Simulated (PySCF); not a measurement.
Gas-phase reaction: AlH2Cl + O → AlCl + H2O

Energies from PySCF, thermal terms from the rigid-rotor harmonic-oscillator model, ideal gas at 1 bar. † marks an energy on the PBE0/def2-TZVP geometry and frequencies; other levels use their own. CCSD(T) freezes the core. 6-31G* has spherical d functions here. Open shells (unrestricted): O (multiplicity 3, electronic degeneracy 9); the rest are closed-shell singlets. Spin-orbit splitting is ignored; it lowers the true energy and changes the entropy of O. B3LYP is the form with VWN-RPA correlation. AlH2Cl: computed as isolated molecules; such fragments, hydroxides, amides, oligomers or adducts are transient or little studied in the gas. CCSD(T) isn't extrapolated to the basis-set limit; its ΔH°(298 K) is -360.9 kJ in def2-SVP and -402.8 kJ in def2-TZVPP. The harmonic model lacks anharmonicity and excited electronic states, which grow with temperature; levels with a mode under 35 cm⁻¹ are left out.

ΔH° and ΔS° at 298 K: B3LYP/6-31G* -372 kJ, 2 J/K; CCSD(T)/def2-SVP† -361 kJ, 2 J/K; HF/def2-TZVP† -187 kJ, 2 J/K.

Problem. With the heat capacities included, give log10 K (1 bar) at 600, 800, 1000, 1200, 1800 K from B3LYP/6-31G*, CCSD(T)/def2-SVP†, HF/def2-TZVP†.

Solution. 
```
T (K)  B3LYP/6-31G*  CCSD(T)/def2-SVP†  HF/def2-TZVP†
-----  ------------  -----------------  -------------
600            32.4               31.4           16.3
800            24.3               23.5           12.1
1000           19.3               18.7            9.6
1200           16.0               15.5            7.9
1800           10.3               10.0            4.9
```
